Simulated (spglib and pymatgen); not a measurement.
**La2NiSn4: a form to analyse**

```
La2NiSn4
1.0
    4.52908     0.00000     0.00000
    0.00000     2.27526     8.92364
    0.00000    -2.27526     8.92364
La Ni Sn
2 1 4
Direct
  0.50000   0.89045   0.89045
  0.00000   0.10210   0.10210
  0.50000   0.68505   0.68505
  0.50000   0.54479   0.54479
  0.00000   0.44164   0.44164
  0.50000   0.25543   0.25543
  0.00000   0.75326   0.75326
```

Question: Compute the reciprocal basis b1, b2, b3 (a_i·b_j = 2π δ_ij).

Answer: rows in 1/Å:
```
 1.3873   0.0000   0.0000
 0.0000   1.3808   0.3521
 0.0000  -1.3808   0.3521
```

Zone volume 1.349 Å⁻³.

Question: Reduce the Γ-centred 6×6×6 Monkhorst–Pack mesh by symmetry and time reversal: how many points are left?

Answer: 52 of 216.

Structure: Materials Project mp-1223308, relaxed with DFT. Analysis: spglib and pymatgen, 0.01 Å.
